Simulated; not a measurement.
DFT, PBE, plane waves, the program's default PAW files: Na3AlAs2, atoms displaced (from the phase in space group 72, mp-8543) (Na6Al2As4), 12 atoms. Basis and mesh were picked for this test and aren't claimed converged.

| Item | Value |
|---|---|
| cell | 8.21, 8.21, 8.21 Å; 130.1, 68.8, 135.9° |
| distance to the nearest atom | 2.41 to 2.95 Å |
| task | single point |
| k mesh | 4×4×4 |
| hamiltonian.xc | pbe |
| kind of files | paw |
| scf.occupations.method | fermi_dirac |
| scf.occupations.width | 0.05 eV |
| output.forces | true |
| binding of workers (--pin) | off |
| k-point pools (--kpoint-pools) | 1 |
| memory maximum (--max-ram) | 8GiB |
| accuracy | medium (default) |
| basis.precision | auto (default) |
| basis.xc_grid | 2 (default) |
| scf.eigensolver.kind | auto (default) |
| scf.mixing.algorithm | auto (default) |
| scf.mixing.preconditioner | auto (default) |
| scf.convergence.dr2_threshold | 2.8887e-07 (default) |
| scf.lower_state_search | light (default) |
| k-points after symmetry | 36 |
| bands at the start | 72 |
| electrons | 120 |
| plane waves at Γ | 5671 |
| cutoff (eV) | 420 |
| FFT grid | 60×60×60 |
| symmetry operations | 1 |

One run each. The counts of a restarted run leave out the earlier run.

All on 4 threads. Base settings, kept where nothing else is said: earlier_run = none (default) (scf.initial_density.chi_scale, scf.initial_density.normalization, checkpoint.read, checkpoint.density_extrapolation, kpoints.initial_grid not set). The settings tried:
- the base settings
- checkpoint.read = first.ck, earlier_run = first_atom_moved_ang=0.3 orbitals_saved=false
- scf.initial_density.chi_scale = 0.1
- kpoints.initial_grid = auto
- checkpoint.read = first.ck, earlier_run = first_atom_moved_ang=0 orbitals_saved=false scf.convergence.dr2_threshold=0.001
- checkpoint.read = first.ck, earlier_run = first_atom_moved_ang=0.1 orbitals_saved=false
- checkpoint.read = first.ck, earlier_run = first_atom_moved_ang=0.1 orbitals_saved=false, checkpoint.density_extrapolation = follow_atoms
- checkpoint.read = first.ck, earlier_run = first_atom_moved_ang=0.03 orbitals_saved=false
- checkpoint.read = first.ck, earlier_run = first_atom_moved_ang=0 orbitals_saved=true scf.convergence.dr2_threshold=0.001
- checkpoint.read = first.ck, earlier_run = first_atom_moved_ang=0.03 orbitals_saved=true, checkpoint.density_extrapolation = none
- checkpoint.read = first.ck, earlier_run = first_atom_moved_ang=0.1 orbitals_saved=false, checkpoint.density_extrapolation = none
- scf.initial_density.chi_scale = 0, scf.initial_density.normalization = cell
- checkpoint.read = first.ck, earlier_run = first_atom_moved_ang=0 orbitals_saved=false kpoints.mp_grid.grid=2×2×2
- checkpoint.read = first.ck, earlier_run = first_atom_moved_ang=0 orbitals_saved=false hamiltonian.xc=lda

Which settings need the fewest SCF iterations (all cycles of the run, searches included), which the most, and do any fail to converge?

Fewest SCF iterations (all cycles of the run, searches included), with those close behind: checkpoint.read = first.ck, earlier_run = first_atom_moved_ang=0 orbitals_saved=true scf.convergence.dr2_threshold=0.001 (2); checkpoint.read = first.ck, earlier_run = first_atom_moved_ang=0 orbitals_saved=false scf.convergence.dr2_threshold=0.001 (3). Most among those that reach the base run's result: kpoints.initial_grid = auto (13); checkpoint.read = first.ck, earlier_run = first_atom_moved_ang=0.1 orbitals_saved=false, checkpoint.density_extrapolation = none (10). All converged.

```
setting                                                                                                                                   SCF iterations (all cycles of the run, searches included)  applications of H to a band        end
----------------------------------------------------------------------------------------------------------------------------------------  ---------------------------------------------------------  ---------------------------  ---------
checkpoint.read = first.ck, earlier_run = first_atom_moved_ang=0 orbitals_saved=true scf.convergence.dr2_threshold=0.001                                                                          2                        17901  converged
checkpoint.read = first.ck, earlier_run = first_atom_moved_ang=0 orbitals_saved=false scf.convergence.dr2_threshold=0.001                                                                         3                        33248  converged
the base settings                                                                                                                                                                                 6                        37810  converged
checkpoint.read = first.ck, earlier_run = first_atom_moved_ang=0.03 orbitals_saved=false                                                                                                          6                        40733  converged
checkpoint.read = first.ck, earlier_run = first_atom_moved_ang=0 orbitals_saved=false kpoints.mp_grid.grid=2×2×2                                                                                  6                        41108  converged
checkpoint.read = first.ck, earlier_run = first_atom_moved_ang=0.1 orbitals_saved=false                                                                                                           7                        42596  converged
checkpoint.read = first.ck, earlier_run = first_atom_moved_ang=0.3 orbitals_saved=false                                                                                                           7                        45897  converged
checkpoint.read = first.ck, earlier_run = first_atom_moved_ang=0.1 orbitals_saved=false, checkpoint.density_extrapolation = follow_atoms                                                          7                        42596  converged
checkpoint.read = first.ck, earlier_run = first_atom_moved_ang=0 orbitals_saved=false hamiltonian.xc=lda                                                                                          7                        41078  converged
scf.initial_density.chi_scale = 0.1                                                                                                                                                               9                        49828  converged
scf.initial_density.chi_scale = 0, scf.initial_density.normalization = cell                                                                                                                       9                        51455  converged
checkpoint.read = first.ck, earlier_run = first_atom_moved_ang=0.03 orbitals_saved=true, checkpoint.density_extrapolation = none                                                                  9                        53576  converged
checkpoint.read = first.ck, earlier_run = first_atom_moved_ang=0.1 orbitals_saved=false, checkpoint.density_extrapolation = none                                                                 10                        60873  converged
kpoints.initial_grid = auto                                                                                                                                                                      13                        48723  converged
```

Keys are those of the program.
